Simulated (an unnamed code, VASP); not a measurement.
# Zr2Se3S in two plane-wave programs, part 2 of 2

One calculation is typed for both programs; each brings its own data sets. How far apart do they land? Of the first pair: The structure shown is the start of the unnamed-code relaxation below; VASP solves that cell, so the two are compared at the walk's first step.

VASP 6.6.1 and the unnamed code.

So far: Starting point; the unnamed code: relaxation, PBE with D3(BJ); VASP: single point, PBE with D3(BJ), start cell, pair 1.

## Step 3: VASP: single point, PBE with D3(BJ), start cell, pair 1 (continued)

Level of this step: PBE with D3(BJ); plane waves and PAW (Zr_sv, Se, S) (VASP).

Numbers of over 12 decimals in the logs are rounded to 6 here.

Parts of OUTCAR (step 3):

```text
ion  position               nearest neighbor table
   1  0.000  0.000  0.433-   3 2.69   4 2.69   4 2.69   3 2.69   3 2.69   4 2.69
   2  0.667  0.333  0.568-   5 2.64   5 2.64   6 2.64   6 2.64   6 2.64   5 2.64
   3  0.333  0.667  0.468-   1 2.69   1 2.69   1 2.69
   4  0.667  0.333  0.399-   1 2.69   1 2.69   1 2.69
   5  0.000  0.000  0.536-   2 2.64   2 2.64   2 2.64
   6  0.333  0.667  0.601-   2 2.64   2 2.64   2 2.64

  LATTYP: Found a hexagonal cell.
 ALAT       =     3.7625000000
 C/A-ratio  =    12.1461794020

 Subroutine GETGRP returns: Found  6 space group operations
 (whereof  6 operations were pure point group operations)

The static configuration has the point symmetry C_3v.

 Found      7 irreducible k-points:

   k-points           NKPTS =      7   k-points in BZ     NKDIM =      7   number of bands    NBANDS=     30

   dimension x,y,z NGX =    28 NGY =   28 NGZ =  300
   dimension x,y,z NGXF=    56 NGYF=   56 NGZF=  600

   ENCUT  =  400.0 eV  29.40 Ry    5.42 a.u.   6.14  6.14 74.53*2*pi/ulx,y,z

   NELECT =      48.0000    total number of electrons

 k-points in reciprocal lattice and weights: Automatic mesh
   0.00000000  0.00000000  0.00000000       0.028
   0.16666667  0.00000000  0.00000000       0.167
   0.33333333  0.00000000  0.00000000       0.167
   0.50000000  0.00000000  0.00000000       0.083
   0.16666667  0.16666667  0.00000000       0.167
   0.33333333  0.16666667  0.00000000       0.333
   0.33333333  0.33333333  0.00000000       0.056

 dipolmoment           0.000000      0.000000      0.044431 electrons x Angstroem

 average (electrostatic) potential at core
       1 -87.5486       2 -87.5144       3 -60.7284       4 -60.7004       5 -60.7020
       6 -93.7160

 E-fermi :  -2.9405

 k-point     1 :       0.0000    0.0000    0.0000
  band No.  band energies     occupation
    ...
     20      -3.7179      2.00000
     21      -3.3647      2.00000
     22      -3.3647      2.00000
     23      -3.1461      1.99993
     24      -3.1461      1.99993
     25      -2.0457      0.00000
     26      -2.0457      0.00000
     27      -1.9395      0.00000
     28      -1.9395      0.00000
     29      -1.4517      0.00000
    ...

 k-point     2 :       0.1667    0.0000    0.0000
  band No.  band energies     occupation
    ...
     20      -4.7708      2.00000
     21      -4.0591      2.00000
     22      -3.9695      2.00000
     23      -3.8178      2.00000
     24      -3.5553      2.00000
     25      -2.0939      0.00000
     26      -1.9236      0.00000
     27      -1.2863      0.00000
     28      -1.2271      0.00000
     29      -0.9905      0.00000
    ...

 k-point     3 :       0.3333    0.0000    0.0000
  band No.  band energies     occupation
    ...
     20      -5.5353      2.00000
     21      -4.4009      2.00000
     22      -4.3814      2.00000
     23      -4.2125      2.00000
     24      -4.1256      2.00000
     25      -2.5430      0.00000
     26      -2.2746      0.00000
     27      -0.6954      0.00000
     28      -0.5961      0.00000
     29      -0.4557      0.00000
    ...

 Edisp (eV)   -1.89510

  Total      -0.93523    -0.93523    -0.00231    -0.00000    -0.00000     0.00000
  in kB      -2.67442    -2.67442    -0.00660    -0.00000    -0.00000     0.00000
  external pressure =       -1.79 kB  Pullay stress =        0.00 kB

  energy-cutoff  :      400.00
  volume of cell :      560.27
      direct lattice vectors                 reciprocal lattice vectors
     3.762500000  0.000000000  0.000000000     0.265780731  0.153448557  0.000000000
    -1.881250000  3.258421000  0.000000000     0.000000000  0.306897114  0.000000000
     0.000000000  0.000000000 45.700000000     0.000000000  0.000000000  0.021881838

 POSITION                                       TOTAL-FORCE (eV/Angst)
 -----------------------------------------------------------------------------------
      0.00000      0.00000     19.80000         0.000000      0.000000      0.024099
      1.88125      1.08614     25.98000         0.000000     -0.000000      1.730850
     -0.00000      2.17228     21.38000        -0.000000      0.000000      0.117253
      1.88125      1.08614     18.22000         0.000000      0.000000     -0.094947
      0.00000      0.00000     24.48000         0.000000      0.000000     -0.900303
     -0.00000      2.17228     27.48000        -0.000000     -0.000000     -0.876953
 -----------------------------------------------------------------------------------
    total drift:                                0.000000      0.001290      0.000642

  FREE ENERGIE OF THE ION-ELECTRON SYSTEM (eV)
  ---------------------------------------------------
  free  energy   TOTEN  =       -41.8221343845 eV

  energy  without entropy=      -41.8221326297  energy(sigma->0) =      -41.82213351

 vacuum level on the upper side and lower side of the slab         3.066         2.411

 total charge
# of ion       s       p       d       tot
------------------------------------------
    1        2.169   6.011   1.461   9.641
    2        2.168   6.013   1.430   9.611
    3        1.463   2.407   0.028   3.899
    4        1.461   2.410   0.027   3.898
    5        1.460   2.446   0.030   3.936
    6        1.345   2.373   0.000   3.718
--------------------------------------------------
tot         10.067  21.660   2.976  34.703

[... 3 further parts left out ...]
```

## Step 4: Comparison

Known differences besides the potentials themselves: the unnamed code cuts the interaction across the vacuum, VASP repeats the sheet with a dipole correction (LDIPOL); the data sets hold 78 valence electrons in the unnamed code (on its PAW soft_1 files) and 48 in VASP; the cutoff is 420 eV in the unnamed code and 400 eV in VASP. Total energies have different zeros and are not compared.

Forces (eV/Å; atoms numbered as in POSCAR):

```
atom       unnamed x, y, z          VASP x, y, z
 Zr1   0.000, 0.000, 0.025   0.000, 0.000, 0.024
 Zr2   0.000, 0.000, 1.718   0.000, 0.000, 1.731
 Se3   0.000, 0.000, 0.098   0.000, 0.000, 0.117
 Se4  0.000, 0.000, -0.076  0.000, 0.000, -0.095
 Se5  0.000, 0.000, -0.880  0.000, 0.000, -0.900
  S6  0.000, 0.000, -0.885  0.000, 0.000, -0.877
```

The forces differ by 8.7 meV/Å r.m.s., which is 1.7 % of the r.m.s. force of 0.505 eV/Å (both taken over all components). Where the cell holds vacuum, a pressure given here is an average over it and none of the material.

## Step 5: unnamed code: relaxation, PBE with D3(BJ)

This run makes the geometry at which the two programs are then compared.

The structure compared here is the end of the unnamed-code relaxation.

This is the run of step 2 again, met here at its other cell.

## Step 6: VASP: single point, PBE with D3(BJ), relaxed cell, pair 2

The same cell, functional, mesh and smearing now go to VASP, with its own data sets.

The input, INCAR:

```
SYSTEM = Zr2Se3S
PREC = Accurate
ENCUT = 400
EDIFF = 1E-06
NELM = 120
ISMEAR = -1
SIGMA = 0.02
LREAL = .FALSE.
ALGO = Normal
GGA = PE
IVDW = 12
NBANDS = 30
LASPH = .TRUE.
LORBIT = 11
LWAVE = .FALSE.
LCHARG = .FALSE.
ISIF = 2
LDIPOL = .TRUE.
IDIPOL = 3
DIPOL = 0.5 0.5 0.501
LVHAR = .TRUE.
GGA_COMPAT = .FALSE.
EFERMI = MIDGAP
NELMDL = -8
KPAR = 2
```

The input, POSCAR:

```
Zr2Se3S
1.0
    3.7297859588      0.0000000000      0.0000000000
   -1.8648929794      3.2300893910      0.0000000000
    0.0000000000      0.0000000000     45.7000000000
Zr Se S
2 3 1
Direct
    0.0000000000      0.0000000000      0.4338574094
    0.6666666667      0.3333333333      0.5696759193
    0.3333333333      0.6666666667      0.4688825478
    0.6666666667      0.3333333333      0.3988008589
    0.0000000000      0.0000000000      0.5340153507
    0.3333333333      0.6666666667      0.6000195551
```

The input, KPOINTS:

```
Automatic mesh
0
Gamma
6 6 1
0 0 0
```

Potentials, in the order of the species: Zr_sv, Se and S (PBE family, release 64).

On the command line:

```bash
$ mpirun -np 2 vasp_std
```

Output:

```text
[... set-up lines as in an earlier step ...]
 entering main loop
       N       E                     dE             d eps       ncg     rms          rms(c)
DAV:   1     0.405080157175E+03    0.40508E+03   -0.17593E+04   516   0.990E+02
DAV:   2     0.836812870375E+01   -0.39671E+03   -0.39066E+03   612   0.266E+02
DAV:   3    -0.399198821966E+02   -0.48288E+02   -0.47887E+02   578   0.879E+01
DAV:   4    -0.434003990549E+02   -0.34805E+01   -0.34709E+01   716   0.202E+01
[...]
DAV:  25    -0.400048379778E+02   -0.67201E-05   -0.20639E-07   274   0.884E-04    0.208E-04
DAV:  26    -0.400048417155E+02   -0.37377E-05   -0.89460E-08   260   0.698E-04    0.140E-04
DAV:  27    -0.400048426876E+02   -0.97206E-06   -0.29496E-08   210   0.404E-04
   1 F= -.41941835E+02 E0= -.41941818E+02  d E =-.333862E-04
```

Parts of OUTCAR (step 6):

```text
 Edisp (eV)   -1.93699

  Total       0.00307     0.00307     0.01212     0.00000     0.00000     0.00000
  in kB       0.00895     0.00895     0.03527     0.00000     0.00000     0.00000
  external pressure =        0.02 kB  Pullay stress =        0.00 kB

 POSITION                                       TOTAL-FORCE (eV/Angst)
 -----------------------------------------------------------------------------------
      0.00000      0.00000     19.82728        -0.000000     -0.000000      0.000150
      1.86489      1.07670     26.03419         0.000000      0.000000      0.005112
     -0.00000      2.15339     21.42793        -0.000000     -0.000000      0.019550
      1.86489      1.07670     18.22520        -0.000000      0.000000     -0.018632
      0.00000      0.00000     24.40450        -0.000000     -0.000000     -0.016729
     -0.00000      2.15339     27.42089        -0.000000      0.000000      0.010548
 -----------------------------------------------------------------------------------
    total drift:                               -0.000000     -0.000000      0.000842

  FREE ENERGIE OF THE ION-ELECTRON SYSTEM (eV)
  ---------------------------------------------------
  free  energy   TOTEN  =       -41.9418351298 eV

  energy  without entropy=      -41.9418017436  energy(sigma->0) =      -41.94181844

[... 1 part as in an earlier step ...]

[... 2 further parts left out ...]
[key lines of the parts left out:]
E-fermi :  -2.6268
```

## Step 7: Side by side

What differs besides the data sets and the points named for the pairs above, as far as they apply: the data sets hold 78 valence electrons in the unnamed code (on its PAW soft_1 files) and 48 in VASP. Total energies have different zeros and are not compared.

The two programs side by side:

```
              quantity  unnamed  VASP  difference
gap on the k mesh (eV)   0.289  0.288      +0.001
```

The largest component of a force difference here is 20 meV/Å. A gap on the mesh is an upper bound, since the band edges may lie between its points. Where the cell holds vacuum, a pressure given here is an average over it and none of the material.

## Step 8: What came out

```json
{
  "r.m.s. force difference (single point, PBE with D3(BJ), start cell, pair 1)": "1.7 % of the r.m.s. force",
  "difference in gap on the k mesh (single point, PBE with D3(BJ), relaxed cell, pair 2)": "6.9e-4 eV",
  "r.m.s. force difference (single point, PBE with D3(BJ), relaxed cell, pair 2)": "8.1 meV/Å"
}
```

What this shows: The r.m.s. force difference is 8.1 meV/Å (single point, PBE with D3(BJ), relaxed cell, pair 2), within the 12 meV/Å picked in this series as the mark of a large difference. The data sets hold unlike numbers of valence electrons (78 in the unnamed code and 48 in VASP), so part of the differences may come from the potentials. How closely two codes agree says nothing of how well the functional describes the real material.

[Lines on the potential files, build, host, timing and source positions are cut from VASP's logs without a mark.]

[Logs are printed without paths, hosts, clocks, repeated set-up lines and the standing remarks that a program may print on its own settings, such as how far it seeks lower states.]

[Hosts, paths, dates, database ids (printed as entryN), source tags and the programs' standing remarks are cut or masked in the printed files.]

[VASP runs that did not converge can be left out without a line of their own.]
